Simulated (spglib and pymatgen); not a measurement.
A powder of K2TlRhF6 is cubic.

Simulated powder pattern, Co Kα, λ = 1.79026 Å (kinematic, ideal powder, no thermal factors, no anomalous dispersion; the 18 strongest lines at most, above 1 %, up to 2θ = 90°):

```
2θ (°)  I/Imax (%)
------  ----------
19.44          7.6
22.48           66
32.00          100
37.72           11
39.46          4.0
45.89           36
50.28          8.0
51.68           29
57.04           38
60.85          3.1
66.92           22
70.42          2.7
71.57           14
76.11           19
80.55          3.5
84.95          7.3
88.22          1.9
89.31          7.8
```

Q: Index the lines and give the lattice centring and cell parameters.

A: With 1/d² = (h² + k² + l²)/a², the values of sin²θ stand in the ratios 3 : 4 : 8 : 11 : 12 : 16 : 19 : 20 : 24 : 27 : 32 : 35 : 36 : 40 : 44 : 48 : 51 : 52. Centring F, a = b = c = 9.184 Å, α = β = γ = 90.00°. Lines: 19.44° (111), 22.48° (200), 32.00° (220), 37.72° (311), 39.46° (222), 45.89° (400), 50.28° (331), 51.68° (420), 57.04° (422), 60.85° (333)+(511), 66.92° (440), 70.42° (531), 71.57° (442)+(600), 76.11° (620), 80.55° (622), 84.95° (444), 88.22° (711)+(551), 89.31° (640). The structure behind the pattern has space group Fm-3m (No. 225); the lines alone need not fix it.

Coordinates from mp-1111368 of the Materials Project (computed, not measured). By spglib and pymatgen, symprec 0.01 Å.
